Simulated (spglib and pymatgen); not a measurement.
**La2CuGe6 in Amm2**

Space group Amm2 (No. 38); a = 4.2279 Å, b = 4.1750 Å, c = 22.2781 Å, α = 90.00°, β = 90.00°, γ = 90.00°

```csv
atom,site,symmetry,x,y,z
La,2a,mm2,0.0000,0.0000,0.9983
La,2a,mm2,0.0000,0.0000,0.3292
Cu,2b,mm2,0.5000,0.5000,0.2724
Ge,2a,mm2,0.0000,0.0000,0.7164
Ge,2a,mm2,0.0000,0.0000,0.6054
Ge,2b,mm2,0.5000,0.5000,0.9470
Ge,2b,mm2,0.5000,0.5000,0.3810
Ge,2b,mm2,0.5000,0.5000,0.6038
Ge,2b,mm2,0.5000,0.5000,0.7154
```

Task: How many optical modes are there at Γ, of which symmetry, and which show in IR and Raman spectra?

Result: Point group mm2, 9 atoms in the primitive cell, 27 modes. Γ = 9A1 + 9B1 + 9B2. Acoustic: A1 + B1 + B2. IR active: 8A1 + 8B1 + 8B2. Raman active: 8A1 + 8B1 + 8B2. Silent: none. (Labels as in phonopy's character tables, standard setting.)

Coordinates from mp-1095038 of the Materials Project (computed, not measured). (spglib and pymatgen; tolerance 0.01 Å.)
